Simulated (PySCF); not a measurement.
Gas-phase reaction: 5 ethylsilane ⇌ vinylsilane + 4 C2H6 + 2 Si2H5

Computed with PySCF (xtb for GFN2) and rigid-rotor harmonic-oscillator thermochemistry at 1 bar. † marks an energy on the PBE0/def2-TZVP geometry and frequencies; other levels use their own. Open shells (unrestricted): Si2H5 (multiplicity 2); the rest are closed-shell singlets. GFN2 has no spin-polarisation term. Si2H5: computed as isolated molecules; such fragments, hydroxides, amides, oligomers or adducts are transient or little studied in the gas. The harmonic model lacks anharmonicity and excited electronic states, which grow with temperature; levels with a mode under 35 cm⁻¹ are left out. Internal rotation in ethylsilane, vinylsilane, C2H6, Si2H5 is treated as a harmonic vibration of one conformer, which makes the entropy rough.

ΔH° and ΔS° at 298 K: GFN2-xTB 423 kJ, 297 J/K; HF/def2-TZVP† 282 kJ, 290 J/K; PBE/def2-SVP 349 kJ, 294 J/K; PBE/def2-TZVP† 337 kJ, 290 J/K; PBE0/def2-QZVP† 360 kJ, 290 J/K.

### Question
With the heat capacities included, give log10 K (1 bar) at 600, 800, 1200, 1600, 1800 K from GFN2-xTB, HF/def2-TZVP†, PBE/def2-SVP, PBE/def2-TZVP†, PBE0/def2-QZVP†.

### Answer
| T (K) | GFN2-xTB | HF/def2-TZVP† | PBE/def2-SVP | PBE/def2-TZVP† | PBE0/def2-QZVP† |
|---|---|---|---|---|---|
| 600 | -21.4 | -9.5 | -15.2 | -14.3 | -16.2 |
| 800 | -12.4 | -3.5 | -7.7 | -7.1 | -8.6 |
| 1200 | -3.6 | 2.3 | -0.5 | -0.1 | -1.1 |
| 1600 | 0.7 | 5.0 | 3.0 | 3.2 | 2.5 |
| 1800 | 2.1 | 5.9 | 4.1 | 4.3 | 3.6 |
